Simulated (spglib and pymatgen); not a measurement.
This cell was written in a non-standard basis with a shifted origin.

```xyz
16
Lattice="0.3735 6.7020 -9.5294 -0.1999 1.1412 -6.3340 -4.0919 3.5876 5.5089" Properties=species:S:1:pos:R:3 pbc="T T T"
B     -3.5298     5.4046     1.3851
B     -0.5064     4.9534    -8.2769
B     -1.4967     5.8216    -6.9438
B     -2.3652     7.8167    -4.7630
Co    -1.1883     2.0365    -2.8456
Co    -3.2342     3.8303    -0.0912
Fe    -1.3229     3.7119    -6.7578
Fe    -0.6802     7.0630    -8.4629
Fe    -0.2499     4.9930   -10.4302
Fe    -2.9830     7.3892    -6.7507
Fe    -1.7532     5.7820    -4.7905
Fe    -2.3528     4.1779    -2.3840
Fe    -3.7422    10.1846    -7.3278
Fe    -3.1120     6.9733    -2.9611
Si    -0.0654     0.5690    -1.0559
Si    -2.1113     2.3628     1.6986
```

### Question
Determine the space group and list the independent atoms.

### Answer
Tetragonal, point group 4/mmm, Pearson symbol tI32; the primitive cell holds 16 atoms. Sites, in one of the equivalent choices of origin:

Space group I4/mcm (No. 140); a = b = 5.475 Å, c = 10.290 Å, α = β = γ = 90.00°

| atom | site | symmetry | x | y | z |
|---|---|---|---|---|---|
| Fe | 16l | ..m | 0.3340 | 0.1660 | 0.1369 |
| Co | 4c | 4/m.. | 0.0000 | 0.0000 | 0.0000 |
| Si | 4a | 422 | 0.0000 | 0.0000 | 0.2500 |
| B | 8h | m.2m | 0.1210 | 0.3790 | 0.0000 |

The structure is the DFT-relaxed one (GGA, GGA+U or r2SCAN) of Materials Project entry mp-1105487. (spglib and pymatgen; tolerance 0.01 Å.)
